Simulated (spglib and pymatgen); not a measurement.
Space group Pnma (No. 62); a = 7.621 Å, b = 10.423 Å, c = 5.813 Å, α = β = γ = 90.00°

```tsv
atom	site	symmetry	x	y	z
Mn	8d	1	0.4026	0.0551	0.2396
H	8d	1	0.1690	0.1476	0.5036
S	4c	.m.	0.1619	0.2500	0.9025
O	4c	.m.	0.3068	0.2500	0.0918
O	8d	1	0.0459	0.1315	0.9545
O	8d	1	0.1593	0.0614	0.4382
```

Question: Do the factor-group analysis of the Γ-point phonons.

Answer: Point group mmm, 40 atoms in the primitive cell, 120 modes. Γ = 16Ag + 14B1g + 16B2g + 14B3g + 14Au + 16B1u + 14B2u + 16B3u. Acoustic: B1u + B2u + B3u. IR active: 15B1u + 13B2u + 15B3u. Raman active: 16Ag + 14B1g + 16B2g + 14B3g. Silent: 14Au. (Labels as in phonopy's character tables, standard setting.)

The structure is the DFT-relaxed one (GGA, GGA+U or r2SCAN) of Materials Project entry mp-1199375. (spglib and pymatgen; tolerance 0.01 Å.)
